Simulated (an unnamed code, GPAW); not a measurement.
# cyanobenzenedithiol between two Al chains: relaxation, then transmission at several levels, part 2 of 4

Wanted: T(E) of cyanobenzenedithiol between two Al chains at a relaxed geometry in two programs, beside the unrelaxed structure.

GPAW 26.7.0 and the unnamed code; unnamed-code plane waves; relaxation of the junction with the lead ends held; PAW set soft_1 (the session's first sound run).

So far. Step 2 (Relaxation): The relaxation lowered the energy of the cell by 2.18 eV.

## Step 3: Plane-wave reference (PBE)

Plane waves give the reference curve, free of the bias of atom-centred orbitals.

This step: unnamed-code plane waves; Landauer transmission by layers, zero bias; PAW set soft_1 (unnamed code).

File input.yaml:

```yaml
crystal:
  lattice:
    - [13.9935802874, 0.0, 0.0]
    - [0.0, 9.0, 0.0]
    - [0.0, 0.0, 39.2949590928]
  atoms:
    - { symbol: Al, position: [0.5, 0.5, 0.0305382682] }
    - { symbol: Al, position: [0.5, 0.5, 0.0916148046] }
    - { symbol: Al, position: [0.5, 0.5, 0.152691341] }
    - { symbol: Al, position: [0.5, 0.5, 0.2137678775] }
    - { symbol: Al, position: [0.5, 0.5, 0.2748444139] }
    - { symbol: Al, position: [0.5684824232, 0.5681831275, 0.3333807554] }
    - { symbol: Al, position: [0.5069616824, 0.4793135559, 0.3933070956] }
    - { symbol: S, position: [0.5799908222, 0.6161817572, 0.4346052629] }
    - { symbol: C, position: [0.5320356041, 0.5627202885, 0.4746227441] }
    - { symbol: H, position: [0.6599455285, 0.6297138906, 0.5012869007] }
    - { symbol: H, position: [0.3935601304, 0.4879345044, 0.4569160884] }
    - { symbol: C, position: [0.5877544059, 0.5855414157, 0.5036075924] }
    - { symbol: C, position: [0.4388788412, 0.5052516867, 0.4792094505] }
    - { symbol: C, position: [0.5505660897, 0.553316878, 0.53611599] }
    - { symbol: C, position: [0.4024222536, 0.4717974779, 0.5111810273] }
    - { symbol: H, position: [0.3299218197, 0.4286957956, 0.5135787898] }
    - { symbol: C, position: [0.5996733528, 0.5765005389, 0.5666886814] }
    - { symbol: C, position: [0.4560700707, 0.4958293913, 0.5409647851] }
    - { symbol: "N", position: [0.6221046472, 0.5869466672, 0.5956009893] }
    - { symbol: S, position: [0.4057590351, 0.4589175346, 0.5810509314] }
    - { symbol: Al, position: [0.5053391031, 0.5401299804, 0.6249172545] }
    - { symbol: Al, position: [0.4671304767, 0.6924888392, 0.6794101176] }
    - { symbol: Al, position: [0.5, 0.5, 0.7251555861] }
    - { symbol: Al, position: [0.5, 0.5, 0.7862321225] }
    - { symbol: Al, position: [0.5, 0.5, 0.847308659] }
    - { symbol: Al, position: [0.5, 0.5, 0.9083851954] }
    - { symbol: Al, position: [0.5, 0.5, 0.9694617318] }
kpoints:
  mp_grid: { grid: [1, 1, 2] }
hamiltonian:
  xc: pbe
  pseudopotentials: { kind: paw, paw: { folder: soft_1 } }
scf:
  occupations: { method: fermi_dirac, width: 0.1 }
output:
  transmission:
    leads: [[0, 1]]
    e_range: [-2, 2]
    de: 0.025
    kmesh: [1, 1]
    reduced_basis: true
  write_potential: true
  write_density: true
  volumetric_format: npy
  elf: true
```

The run is started by

```bash
dft run input.yaml --threads 4 --pin off --max-ram 8192MiB --backend cpu --events-out ev --progress --plain --runs-dir out
```

Numbers of over 12 decimals in the logs are rounded to 6 here.

The program printed:

```text
[...]
Crystal: 27 atoms, lattice volume = 4948.894 Å³
Basis set: ecut = 420 eV, 96607 PW (Γ)
Bands: 72, of which v1, the nominal top of the filled ones, is band 45 counted from 1 (44 counted from 0)
Symmetry: 1 space group operations
[...]
k-points: 2
[...]
SCF iter   1: F=—  HF=-11504.441615 eV  |F-HF|=—  |Δ(HF+E_count)|=         —  Δρ=2.64e-2  dr2=1.31e2  ethr=3.10e-3  ⟨swp⟩=11.5  Hψ=964  notcnv=0
[...]
SCF iter  15: F=-11491.629105 eV  HF=-11491.629105 eV  |F-HF|=3.60e-10  |Δ(HF+E_count)|=   6.04e-8  Δρ=6.36e-7  dr2=4.60e-8  ethr=1.11e-10  ⟨swp⟩=3.0  Hψ=290  notcnv=0
SCF 1 converged in 15 iterations: F = -11491.629105 eV  dr2 = 4.60e-8
[...]
transmission: 5 of 49 steps passed
transmission: 10 of 49 steps passed
[...]
transmission: 49 of 49 steps passed
WARN: The output density's exchange-correlation potential varies sharply where the density is thin. Do not read a vacuum level from v_tot or v_xc, or from such a field of the output density. On a cell that repeats whose density bears no net charge and no dipole along the vacuum's axis use v_es (v_loc + v_h of the components); under efield.dipole_correction with no amplitude use v_es + v_field, which holds any externa [...]
SCF converged after 15 iterations
Free energy (F): -11491.629105 eV
[...]
Internal energy: -11491.014214 eV  (E = F + TS)
E sigma→0 (E₀):  -11491.321659 eV
Entropy (-TS):   -0.614891 eV (-22.774 meV/atom)
Fermi energy:    -3.201889 eV
[...]
--- Band table (eV) ---
  k-point 0: bands = [... 41 lower, -3.5362, -3.4290, -3.3896, -3.2574, -3.1814, -3.0066, -2.9248, -2.7912, ... 23 higher]
  k-point 1: bands = [... 41 lower, -3.5364, -3.4328, -3.3885, -3.2473, -3.1839, -3.0305, -2.9182, -2.7141, ... 23 higher]
--- Transmission ---
  basis      : 1101 plane waves across, 49 finite elements along
  points     : 1, standing for a mesh of 1 x 1
  filling    : by the input's occupations and mesh, since the crystals that have channels conduct as metals do. If one of these is a semiconductor, that mesh has misplaced its level
  energies   : 161 from -2.000000 to 2.000000 eV about the Fermi level, 0.025000 eV apart; the leads are filled to 0.000000 eV, and channels, transmission and decay are at 0.000000 eV
  crystal 0  : Al1, at the sites [0, 1], period 2.4000 Å, over 24.00 Å; its Hamiltonian steps by up to 10.7 meV
    offset         : up to 0.0000 Å between an atom of the period and one for which it stands
    filled         : 13.9 meV over the level at which it is neutral
    channels       : 2.000000e0 a spin
    conductance    : 1.2304e14 S/m² at 300 K; may be off by some 0.0 % by where its bands' edges are placed, 0.0 % from the distance to neutral
  junction   : crystal 0 to crystal 0, 0.70 to 37.59 Å
    transmission   : 9.426927e-3 a spin
    conductance    : 5.9462e11 S/m² at 300 K (5.9455e11 on every other energy)
    error estimate : 0.0 % from the energy spacing and 0.0 % from band edges of the leads and from resonances (wavevectors taken as independent; lower de), 11.3 % from the steps of its leads' Hamiltonians or their offsets (lay more layers), 7.1 % from the distance to neutral
    resistance     : 1.6736e0 Ω µm² beyond half of each lead's own
```

The job ended after 2.4 h (4 threads of Arm Neoverse V1, shared host; peak memory 6.7 GiB; 8.4 h of CPU time).

The column dr2 measures how far the density is from self-consistency, as an energy; F and HF (Harris–Foulkes) agree once it is small.

This step gave:

- free energy: -11491.6291 eV
- lead level: 0 eV from the Fermi level
- transmission at the Fermi level (one spin): 0.009427
- open channels of the lead at the Fermi level (one spin): 2
- step of the potential along the lead: 10.7 meV
- offset of the lead: 0 Å
- filling of the lead less its bulk value, in size: 13.9 meV
- conductance: 0.009665 G₀

One spin. Table of transmission, zone mean by energy, zero at the Fermi level:

```tsv
energy (eV)	transmission, zone mean
-2.000	0.0306
-1.900	0.128
-1.800	0.709
-1.775	0.781
-1.700	0.328
-1.600	0.0888
-1.500	0.0296
-1.400	0.00751
-1.300	3.2e-7
-1.200	0
-1.100	0
-1.000	0
-0.900	0
-0.800	0
-0.700	0
-0.600	0
-0.500	0
-0.400	1.7e-6
-0.300	7.1e-4
-0.200	0.00245
-0.100	0.00532
0.000	0.00943
0.100	0.0157
0.200	0.0271
0.300	0.0534
0.400	0.140
0.500	0.633
0.550	0.986
0.600	0.517
0.700	0.129
0.800	0.0632
0.900	0.0487
1.000	0.0529
1.100	0.0530
1.200	0.0659
1.300	0.0983
1.400	0.183
1.500	0.450
1.600	0.923
1.700	0.562
1.800	0.443
1.900	0.952
2.000	0.187
```

One spin. The open channels, zone mean by energy, zero at the Fermi level:

```tsv
energy (eV)	open channels, zone mean
-2.000	1
-1.900	1
-1.800	1
-1.700	1
-1.600	1
-1.500	1
-1.400	1
-1.300	1
-1.200	0
-1.100	0
-1.000	0
-0.900	0
-0.800	0
-0.700	0
-0.600	0
-0.500	0
-0.400	1
-0.300	2
-0.200	2
-0.100	2
0.000	2
0.100	2
0.200	2
0.300	2
0.400	2
0.500	2
0.600	2
0.700	2
0.800	2
0.900	2
1.000	3
1.100	3
1.200	3
1.300	3
1.400	3
1.500	3
1.600	3
1.700	3
1.800	3
1.900	3
2.000	3
```

Crystal 0, spin -, k parallel (0, 0); distinct values, listed up to 1.5 1/Å. Table of Im kz of the slowest decaying states by energy, zero at the Fermi level:

```tsv
energy (eV)	decay 1 (Å⁻¹)	decay 2 (Å⁻¹)	decay 3 (Å⁻¹)	decay 4 (Å⁻¹)
-2.0000	0.670	0.673	1.17	1.26
-1.7500	0.616	0.618	1.14	1.24
-1.5000	0.556	0.558	1.11	1.21
-1.2500	0.489	0.491	1.08	1.18
-1.0000	0.0785	0.410	0.414	1.05
-0.7500	0.103	0.313	0.318	1.02
-0.5000	0.116	0.167	0.175	0.985
-0.2500	0.121	0.951	1.06	1.10
0.0000	0.119	0.916	1.03	1.07
0.2500	0.110	0.880	1.00	1.04
0.5000	0.0936	0.841	0.968	1.01
0.7500	0.0632	0.801	0.934	0.977
1.0000	0.759	0.898	0.942	0.971
1.2500	0.714	0.860	0.906	0.936
1.5000	0.667	0.821	0.869	0.900
1.7500	0.615	0.780	0.830	0.863
2.0000	0.558	0.737	0.789	0.824
```

Crystal 0, spin -, k parallel (0, 0). Re kz of states that move upwards against energy, zero at the Fermi level:

```tsv
energy (eV)	channel 1 (Å⁻¹)	channel 2 (Å⁻¹)	channel 3 (Å⁻¹)
-2.000	1.13	-	-
-1.900	1.15	-	-
-1.800	1.16	-	-
-1.700	1.18	-	-
-1.600	1.20	-	-
-1.500	1.22	-	-
-1.400	1.24	-	-
-1.300	1.27	-	-
-1.200	-	-	-
-1.100	-	-	-
-1.000	-	-	-
-0.900	-	-	-
-0.800	-	-	-
-0.700	-	-	-
-0.600	-	-	-
-0.500	-	-	-
-0.400	0.0135	-	-
-0.300	0.160	0.168	-
-0.200	0.232	0.238	-
-0.100	0.286	0.291	-
0.000	0.332	0.336	-
0.100	0.372	0.375	-
0.200	0.408	0.411	-
0.300	0.441	0.444	-
0.400	0.472	0.475	-
0.500	0.501	0.503	-
0.600	0.528	0.531	-
0.700	0.554	0.556	-
0.800	0.579	0.581	-
0.900	0.603	0.605	-
1.000	-1.26	0.626	0.628
1.100	-1.24	0.648	0.650
1.200	-1.22	0.669	0.671
1.300	-1.20	0.690	0.692
1.400	-1.19	0.710	0.712
1.500	-1.17	0.730	0.731
1.600	-1.16	0.749	0.750
1.700	-1.15	0.767	0.769
1.800	-1.14	0.786	0.787
1.900	-1.12	0.803	0.805
2.000	-1.11	0.821	0.822
```

The electrostatic potential energy of an electron (with the applied field's), less the Fermi level, planar mean oscillates, so the rows of the table below give means over windows of 2 Å about each position, cut where the curve ends. Its first 14 maxima inside the range that stand out by 2 % of the span (Å: eV): 2.3: 3.97, 4.8: 3.97, 7.1: 3.95, 9.6: 3.90, 11.9: 3.74, 14.3: 3.72, 16.3: 3.34, 17.9: 3.26, 19.4: 2.77, 20.5: 2.73, 21.8: 2.86, 22.8: 2.52, 25.6: 3.58, 26.8: 3.40. Its first 14 minima: 1.5: 3.55, 3.9: 3.54, 5.7: 3.54, 8.7: 3.51, 11.1: 3.42, 13.4: 3.35, 15.9: 3.28, 17.2: 2.99, 18.8: 2.42, 19.9: 2.13, 21.1: 2.31, 22.4: 2.36, 23.1: 2.48, 26.3: 3.35.

The electrostatic potential energy of an electron (with the applied field's), less the Fermi level, planar mean by z; means over each step:

```tsv
z (Å)	electrostatic potential energy of an electron (with the applied field's), less the Fermi level, planar mean (eV)
0	3.75
2	3.74
4	3.69
6	3.65
8	3.67
10	3.65
12	3.53
14	3.51
16	3.26
18	2.92
20	2.50
22	2.54
24	2.98
26	3.42
28	3.42
30	3.66
32	3.71
34	3.72
36	3.68
38	3.67
```

The valence density, planar mean by z:

z (Å), valence density, planar mean (e/Å³) and a bar from the least value:
```
        0     0.0113 ##
        1     0.0084 
        2     0.0110 #
        3     0.0101 #
        4     0.0092 #
        5     0.0112 ##
        6     0.0081 
        7     0.0113 ##
        8     0.0091 
        9     0.0104 #
       10     0.0107 #
       11     0.0090 
       12     0.0114 ##
       13     0.0088 
       14     0.0110 #
       15     0.0102 #
       16     0.0151 ####
       17     0.0331 #############
       18     0.0360 ##############
       19     0.0560 #########################
       20     0.0644 #############################
       21     0.0556 #########################
       22     0.0466 ####################
       23     0.0660 ##############################
       24     0.0277 ##########
       25     0.0108 #
       26     0.0117 ##
       27     0.0124 ##
       28     0.0134 ###
       29     0.0096 #
       30     0.0113 ##
       31     0.0082 
       32     0.0112 ##
       33     0.0088 
       34     0.0105 #
       35     0.0106 #
       36     0.0087 
       37     0.0113 ##
       38     0.0082 
       39     0.0112 ##
```

ELF in the ca plane at fractional y = 0.479, with atoms of Al and H and C and S within 0.2 Å of it. It is the smooth field of the valence electrons, not physical close to the nuclei.

Ten even steps from '0' (0.00 × 1e-1) to '9' (9.96 × 1e-1), each cell a mean:
```
00000000000000000000000000000000000000000000
00000000000000000000000000000000000000000000
00000000000000000000000000000000000000000000
00000000000000000000000000000000000000000000
00000000000000000000000000000000000000000000
00000000000000000000000000000000000000000000
10000123210000000000001122210000000000000011
31001355420001221000123345520000001122211222
53112577631013443223455566631011112455444444
76324677532356666666655555432465324677766777
98424776435666435676432222235898546887557898
96341553125774102687411234324898547884426997
98655641025666434633665788744797446885227998
89999721588627846864884378743565225788667888
89998402899856633643564357520121112566555667
57875101799512689720379987410000001233322344
24541000242001799820168875200000000011111122
01110000000001588500025542100000000000000001
00000000000000132100001110000000000000000000
00000000000000000000000000000000000000000000
00000000000000000000000000000000000000000000
00000000000000000000000000000000000000000000
00000000000000000000000000000000000000000000
00000000000000000000000000000000000000000000
```
Columns run along c (16.0 Å, from fractional 0.37 to 0.78 of the cell), rows up along a (14.0 Å). Atoms in or near the plane, at fractional coordinates: Al at (0.39, 0.51), H at (0.46, 0.39), C at (0.51, 0.40), C at (0.54, 0.46), S at (0.58, 0.41), Al at (0.73, 0.50).

Valence density in the ca plane at fractional y = 0.479, with atoms of Al and H and C and S within 0.2 Å of it. It is the smooth field of the valence electrons, not physical close to the nuclei.

Values in e/Å³, 13 rows by 16 columns, each cell a mean:
```
0.0 0.0 0.0 0.0 0.0 0.0 0.0 0.0 0.0 0.0 0.0 0.0 0.0 0.0 0.0 0.0
0.0 0.0 0.0 0.0 0.0 0.0 0.0 0.0 0.0 0.0 0.0 0.0 0.0 0.0 0.0 0.0
0.0 0.0 0.0 0.0 0.0 0.0 0.0 0.0 0.0 0.0 0.0 0.0 0.0 0.0 0.0 0.0
0.0 0.0 0.0 0.0 0.0 0.0 0.0 0.0 0.0 0.0 0.0 0.0 0.0 0.0 0.0 0.0
0.0 0.0 0.1 0.1 0.0 0.1 0.1 0.1 0.2 0.1 0.0 0.0 0.0 0.0 0.0 0.0
0.2 0.2 0.2 0.2 0.3 0.3 0.5 0.4 0.2 0.2 0.1 0.1 0.1 0.1 0.1 0.2
0.2 0.1 0.1 0.2 0.9 0.3 1.0 0.8 0.4 0.3 0.2 0.1 0.1 0.2 0.2 0.3
0.1 0.1 0.1 0.8 1.4 1.6 1.4 1.1 0.9 0.5 0.1 0.0 0.0 0.1 0.1 0.1
0.0 0.0 0.0 0.1 0.1 0.7 0.4 0.2 0.6 0.2 0.0 0.0 0.0 0.0 0.0 0.0
0.0 0.0 0.0 0.0 0.0 0.0 0.0 0.0 0.0 0.0 0.0 0.0 0.0 0.0 0.0 0.0
0.0 0.0 0.0 0.0 0.0 0.0 0.0 0.0 0.0 0.0 0.0 0.0 0.0 0.0 0.0 0.0
0.0 0.0 0.0 0.0 0.0 0.0 0.0 0.0 0.0 0.0 0.0 0.0 0.0 0.0 0.0 0.0
0.0 0.0 0.0 0.0 0.0 0.0 0.0 0.0 0.0 0.0 0.0 0.0 0.0 0.0 0.0 0.0
```
Columns run along c (16.0 Å, from fractional 0.37 to 0.78 of the cell), rows up along a (14.0 Å). Atoms in or near the plane, at fractional coordinates: Al at (0.39, 0.51), H at (0.46, 0.39), C at (0.51, 0.40), C at (0.54, 0.46), S at (0.58, 0.41), Al at (0.73, 0.50).

Electrostatic potential energy in the ca plane at fractional y = 0.479, with atoms of Al and H and C and S within 0.2 Å of it. With pseudopotentials it is smooth inside the atoms' cores, unlike the true potential.

Values in eV, 13 rows by 16 columns, each cell a mean:
```
  1   1   1   1   1   1   1   1   1   1   1   1   1   1   1   1
  1   1   1   1   1   0   1   1   1   1   1   1   1   1   1   1
  1   1   1   1   0   0   0   0   1   1   1   1   1   1   1   1
  1   1   1   1   0   0   0   0   1   1   1   1   1   1   1   1
  0   0   0   0  -1  -1  -2  -3  -2   0   0   1   1   0   0   0
-12  -6  -2  -5  -4  -6 -10  -5  -4 -11  -4   1  -3 -11  -5  -9
 -9 -12  -2 -11  -9  -9 -17  -7  -9 -19  -9   0  -9  -9 -12 -12
 -6  -3  -6 -19 -20 -20 -16 -20 -17  -6  -2   0  -2  -8  -3  -6
  0   0  -2  -3  -5 -10  -2  -8  -6   0   0   1   1   1   1   1
  1   0   0   0   0  -1   0   1   1   1   1   1   1   1   1   1
  1   1   0   0   0   0   1   1   1   1   1   1   1   1   1   1
  1   1   1   1   1   1   1   1   1   1   1   1   1   1   1   1
  1   1   1   1   1   1   1   1   1   1   1   1   1   1   1   1
```
Columns run along c (16.0 Å, from fractional 0.38 to 0.79 of the cell; values clipped at the 3rd and 97th percentile), rows up along a (14.0 Å). Atoms in or near the plane, at fractional coordinates: Al at (0.39, 0.51), H at (0.46, 0.39), C at (0.51, 0.40), C at (0.54, 0.46), S at (0.58, 0.41), Al at (0.73, 0.50), Al at (0.79, 0.50).

The largest of the program's own error estimates on the conductance is 11 %. T at the Fermi level is 0.00943 of 2 open channels a spin.

(Continued in part 3 of 4.)

[Logs are printed without paths, hosts, clocks, repeated set-up lines and the standing remarks that a program may print on its own settings, such as how far it seeks lower states.]

[Hosts, paths, dates, database ids (printed as entryN), source tags and the programs' standing remarks are cut or masked in the printed files.]
